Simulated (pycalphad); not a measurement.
Source of the numbers: pycalphad with the COST 507 light-alloy database (1999); pressure 1 atm. No gas phase is included, though pure Mg would boil below 1377 °C. These are 1990s assessments: newer ones move some temperatures and phases. Kinetics are ignored, which matters at the lower temperatures.

Q: How does the equilibrium phase assembly of Al-7.4Mg-7.7Cu (at.%) change on cooling from 1377 °C to 77 °C?

A: 
| T (°C) | phases above | phases below |
|---|---|---|
| 580.3 | liquid | fcc + liquid |
| 505.1 | fcc + liquid | fcc + liquid + SPHASE |
| 502.9 | fcc + liquid + SPHASE | ALCU_THETA + fcc + SPHASE |
Changes were sought between steps of 50 K, so a narrower field can be missed.

Database names, with the compositions (at.%) that they take in these runs: SPHASE: Al 50 Mg 25 Cu 25; ALCU_THETA: Al 67 Cu 32.
